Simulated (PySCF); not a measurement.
A structure optimised at PBE0-D3(BJ)/def2-SVP, used in a PySCF frequency run:

```
C
H 1 1.1027
H 1 1.1125 2 104.07
C 1 1.5259 2 112.07 3 118.48
H 4 1.1006 1 111.81 2 -57.09
H 4 1.1009 5 107.61 1 122.73
H 4 1.1010 5 107.28 6 114.99
B 1 1.5563 2 111.25 3 -109.77
H 8 1.2072 1 123.57 2 -155.04
Br 8 1.9123 9 115.36 1 177.01
```

Write its SMILES and formula.

CCBBr, C2H6BBr

What are its rotational constants (standard atomic weights)?

28.126, 1.5598, 1.5196 GHz
